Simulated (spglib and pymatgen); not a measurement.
An unreduced description of a crystal follows.

```xyz
6
Lattice="-2.0023 -3.4681 10.1629 6.0070 -3.4681 0.0000 2.0023 -3.4681 10.1629" Properties=species:S:1:pos:R:3 pbc="T T T"
Ca     0.3209    -2.3943     5.3967
Ca     4.3255    -7.0185    10.4781
Ge     0.3209    -4.7064    12.5915
Ge     4.3255    -7.0185    13.6518
Ge     4.3255    -4.7064     7.5100
Ge     6.3278    -5.8624     8.5703
```

**Question.** Reduce this cell to its standard setting and name the space group.

**Answer.** Hexagonal, point group 6mm, Pearson symbol hP6; the primitive cell holds 6 atoms. Sites, in one of the equivalent choices of origin:

Space group P6₃mc (No. 186); a = b = 4.005 Å, c = 10.163 Å, α = β = 90.00°, γ = 120.00°

| atom | site | symmetry | x | y | z |
|---|---|---|---|---|---|
| Ca | 2b | 3m. | 0.3333 | 0.6667 | 0.2923 |
| Ge | 2b | 3m. | 0.6667 | 0.3333 | 0.1045 |
| Ge | 2a | 3m. | 0.0000 | 0.0000 | 0.0002 |

Structure: Materials Project mp-13286, relaxed with DFT. By spglib and pymatgen, symprec 0.01 Å.
